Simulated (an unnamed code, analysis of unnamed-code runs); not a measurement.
## CdPdF6 (R-3): does an added hole stay on F?

Question: does an added hole stay on the F atom where it is started in CdPdF6 (R-3), and if so, how high is the barrier for a hop to another F site nearby? Model: a cell of 64 host atoms.

Calculated with the unnamed code; plane-wave PAW DFT, PBEsol+U; relaxation of all atoms of a supercell at fixed charge in a uniform background; PAW set soft_1.

### 1. The structure

The cell holds 64 atoms: 8 Cd, 8 Pd and 48 F. Its edges and angles: a = 11.264 Å, b = 11.264 Å, c = 11.264 Å, α = 54.3°, β = 54.3°, γ = 54.3°. It derives from CdPdF6 (space group R-3). Nearest the centre at fractional (0.462, 0.614, 0.541): F31 at 1.35 Å, F53 at 1.35 Å, Pd58 at 1.36 Å, F46 at 2.34 Å, F20 at 2.37 Å, Cd25 at 2.65 Å, F32 at 2.74 Å, F30 at 2.81 Å.

Hubbard terms: F p 6.0 eV. They were chosen, not fitted, to curb self-interaction in the shells named, the trial site's among them. The two sites are F53 and F31. The cell's shortest repeat is 10.3 Å.

### 2. The cell without the carrier

The neutral cell is relaxed first, from small random displacements, so that bond lengths and moments with the carrier can be set beside those of a relaxed cell without it.

neutral.relax/input.yaml

```yaml
crystal:
  lattice:
    - [5.14295563, 2.96928679, 9.57099829]
    - [-5.14295563, 2.96928679, 9.57099829]
    - [0.0, -5.93857367, 9.57099826]
  atoms:
    - { symbol: Cd, position: [0.25, 0.25, 0.25] }
    - { symbol: Pd, position: [0.0, 0.0, 0.0] }
    - { symbol: F, position: [0.110786, 0.464408, 0.30805] }
    - { symbol: F, position: [0.30805, 0.110786, 0.464408] }
    - { symbol: F, position: [0.035592, 0.19195, 0.389214] }
    - { symbol: F, position: [0.19195, 0.389214, 0.035592] }
    - { symbol: F, position: [0.389214, 0.035592, 0.19195] }
    - { symbol: F, position: [0.464408, 0.30805, 0.110786] }
    - { symbol: Cd, position: [0.25, 0.25, 0.75] }
    - { symbol: Pd, position: [0.0, 0.0, 0.5] }
    - { symbol: F, position: [0.110786, 0.464408, 0.80805] }
    - { symbol: F, position: [0.30805, 0.110786, 0.964408] }
    - { symbol: F, position: [0.035592, 0.19195, 0.889214] }
    - { symbol: F, position: [0.19195, 0.389214, 0.535592] }
    - { symbol: F, position: [0.389214, 0.035592, 0.69195] }
    - { symbol: F, position: [0.464408, 0.30805, 0.610786] }
    - { symbol: Cd, position: [0.25, 0.75, 0.25] }
    - { symbol: Pd, position: [0.0, 0.5, 0.0] }
    - { symbol: F, position: [0.110786, 0.964408, 0.30805] }
    - { symbol: F, position: [0.30805, 0.610786, 0.464408] }
    - { symbol: F, position: [0.035592, 0.69195, 0.389214] }
    - { symbol: F, position: [0.19195, 0.889214, 0.035592] }
    - { symbol: F, position: [0.389214, 0.535592, 0.19195] }
    - { symbol: F, position: [0.464408, 0.80805, 0.110786] }
    - { symbol: Cd, position: [0.25, 0.75, 0.75] }
    - { symbol: Pd, position: [0.0, 0.5, 0.5] }
    - { symbol: F, position: [0.110786, 0.964408, 0.80805] }
    - { symbol: F, position: [0.30805, 0.610786, 0.964408] }
    - { symbol: F, position: [0.035592, 0.69195, 0.889214] }
    - { symbol: F, position: [0.19195, 0.889214, 0.535592] }
    - { symbol: F, position: [0.389214, 0.535592, 0.69195] }
    - { symbol: F, position: [0.464408, 0.80805, 0.610786] }
    - { symbol: Cd, position: [0.75, 0.25, 0.25] }
    - { symbol: Pd, position: [0.5, 0.0, 0.0] }
    - { symbol: F, position: [0.610786, 0.464408, 0.30805] }
    - { symbol: F, position: [0.80805, 0.110786, 0.464408] }
    - { symbol: F, position: [0.535592, 0.19195, 0.389214] }
    - { symbol: F, position: [0.69195, 0.389214, 0.035592] }
    - { symbol: F, position: [0.889214, 0.035592, 0.19195] }
    - { symbol: F, position: [0.964408, 0.30805, 0.110786] }
    - { symbol: Cd, position: [0.75, 0.25, 0.75] }
    - { symbol: Pd, position: [0.5, 0.0, 0.5] }
    - { symbol: F, position: [0.610786, 0.464408, 0.80805] }
    - { symbol: F, position: [0.80805, 0.110786, 0.964408] }
    - { symbol: F, position: [0.535592, 0.19195, 0.889214] }
    - { symbol: F, position: [0.69195, 0.389214, 0.535592] }
    - { symbol: F, position: [0.889214, 0.035592, 0.69195] }
    - { symbol: F, position: [0.964408, 0.30805, 0.610786] }
    - { symbol: Cd, position: [0.75, 0.75, 0.25] }
    - { symbol: Pd, position: [0.5, 0.5, 0.0] }
    - { symbol: F, position: [0.610786, 0.964408, 0.30805] }
    - { symbol: F, position: [0.80805, 0.610786, 0.464408] }
    - { symbol: F, position: [0.535592, 0.69195, 0.389214] }
    - { symbol: F, position: [0.69195, 0.889214, 0.035592] }
    - { symbol: F, position: [0.889214, 0.535592, 0.19195] }
    - { symbol: F, position: [0.964408, 0.80805, 0.110786] }
    - { symbol: Cd, position: [0.75, 0.75, 0.75] }
    - { symbol: Pd, position: [0.5, 0.5, 0.5] }
    - { symbol: F, position: [0.610786, 0.964408, 0.80805] }
    - { symbol: F, position: [0.80805, 0.610786, 0.964408] }
    - { symbol: F, position: [0.535592, 0.69195, 0.889214] }
    - { symbol: F, position: [0.69195, 0.889214, 0.535592] }
    - { symbol: F, position: [0.889214, 0.535592, 0.69195] }
    - { symbol: F, position: [0.964408, 0.80805, 0.610786] }
basis:
  ecutwfc: 420
  xc_grid: 2
hamiltonian:
  xc: pbesol
  hubbard:
    sites: [{ species: F, l: p, u_eff: 6.0 }]
    projectors: ortho-atomic
  pseudopotentials: { kind: paw, paw: { folder: soft_1 }, xc_functional: pbe }
kpoints:
  mp_grid: { grid: [1, 1, 1] }
scf:
  occupations: { method: fermi_dirac, width: 0.01 }
  max_iter: 120
  lower_state_search: "off"
output:
  forces: true
relax:
  f_tol: 0.02
  max_steps: 70
  random_displacement: { amplitude: 0.04, seed: 8274 }
checkpoint:
  write: "../neutral.relax.run"
  compress: false
  write_wavefunctions: true
  write_every: 100000
```

Started as:

```console
$ dft run input.yaml --threads 8 --pin off --max-ram 17899MiB --backend cpu --events-out ev --progress --plain --runs-dir out
```

Numbers of over 12 decimals in the logs are rounded to 6 here.

Log:

```text
[... repeated set-up lines and file paths are left out, and long positions are rounded to six places ...]
Engine: dft, aarch64-unknown-linux-gnu
Pseudopotentials: kind: paw
Pseudopotential: Cd, paw, valence charge 20, recommended cutoff 420 eV (normal), soft_1/Cd.paw
Pseudopotential: Pd, paw, valence charge 18, recommended cutoff 420 eV (normal), soft_1/Pd.paw
Pseudopotential: F, paw, valence charge 7, recommended cutoff 420 eV (normal), soft_1/F.paw
Functional definition: PBEsol
  exchange = pbesol_x
  correlation = pbesol_c
Crystal: 64 atoms, lattice volume = 876.947 Å³
Basis set: ecut = 420 eV, 17101 PW (Γ), exchange–correlation on 160×160×160 points (8 copies of the dense FFT grid, shifted against one another)
Bands: 384, of which v1, the nominal top of the filled ones, is band 320 counted from 1 (319 counted from 0)
Symmetry: 1 space group operations
k-points: 1
Non-local potential: Cd, projectors of the file, l = 0: 3, l = 1: 2, l = 2: 2, l = 3: 1
Non-local potential: Pd, projectors of the file, l = 0: 2, l = 1: 2, l = 2: 2, l = 3: 1
Non-local potential: F, projectors of the file, l = 0: 2, l = 1: 2, l = 2: 1
PAW form: soft (Blöchl's): semilocal exchange-correlation on the pseudo side does not see the compensation charge
PAW frozen core: Cd, regenerated for the run's functional, and the local potential with it (the file was generated under x = pbe(κ = 0.804, μ = 0.219515), c = pbe(β = 0.066725))
PAW frozen core: Pd, regenerated for the run's functional, and the local potential with it (the file was generated under x = pbe(κ = 0.804, μ = 0.219515), c = pbe(β = 0.066725))
[...]
[... 4 atoms left out ...]
  atom  30  F     -0.00697171    -0.00653794    -0.00119265
  atom  31  F     -0.00390893     0.00373763     0.00433778
  atom  32  F     -0.00635881    -0.01037497    -0.00668886
  [... 2 atoms left out ...]
  atom  35  F      0.01137674    -0.00636981    -0.00620348
  [... 10 atoms left out ...]
  atom  46  F     -0.00431959    -0.00760667     0.00176804
  [... 6 atoms left out ...]
  atom  53  F      0.00140357    -0.00633683     0.00292737
  [... 4 atoms left out ...]
  atom  58  Pd    -0.00304293     0.00046713     0.00181361
[...]
max |Σ_I F_I| component: 2.39e-4 eV/Å
--- Band table (eV) ---
  k-point 0: bands = ["-95.4873", "-95.4834", "-95.4805", "-95.4804", [... 376 left out ...] "17.1327", "17.1347", "17.4222", "17.8537"]
Occupation matrices written to <dir>
--- Relaxed structure (4 steps of the walk, 4 accepted, 0 SCFs on fresh bases) ---
  F+E_penalty+E_count = -159071.87263966 eV   max|allowed force component| = 1.846e-2 eV/Å
  atoms:
    - { symbol: Cd, position: [0.250710, 0.249477, 0.249419] }
    - { symbol: Pd, position: [-0.000428, 0.000220, -0.000185] }
[...]
- { symbol: F, position: [0.455708, 0.314786, 0.612976] }
[...]
- { symbol: F, position: [0.314023, 0.613514, 0.456303] }
[...]
- { symbol: Cd, position: [0.249175, 0.750167, 0.750171] }
[...]
- { symbol: F, position: [0.185780, 0.887092, 0.542827] }
    - { symbol: F, position: [0.386698, 0.543838, 0.685094] }
    - { symbol: F, position: [0.455957, 0.814593, 0.612949] }
[...]
- { symbol: F, position: [0.612474, 0.456631, 0.314187] }
    [... 10 atoms left out ...]
    - { symbol: F, position: [0.685318, 0.386760, 0.543058] }
    [... 6 atoms left out ...]
    - { symbol: F, position: [0.543654, 0.685402, 0.386198] }
    [... 4 atoms left out ...]
    - { symbol: Pd, position: [0.499650, 0.500105, 0.499695] }
    [... 6 atoms left out ...]
[key lines of the parts left out:]
SCF converged after 5 iterations
Free energy (F): -159071.872640 eV
Fermi energy:    3.420510 eV
```

Elapsed: 20 s, on 8 threads of Arm Neoverse V2, shared host; peak memory 1.5 GiB; 2.4 min of CPU time.

The largest displacement from an ideal site is 0.082 Å.

[end of part 1 of 2]

[Logs are printed without paths, hosts, clocks, repeated set-up lines and the standing remarks that a program may print on its own settings, such as how far it seeks lower states.]

[Hosts, paths, dates, database ids (printed as entryN), source tags and the programs' standing remarks are cut or masked in the printed files.]
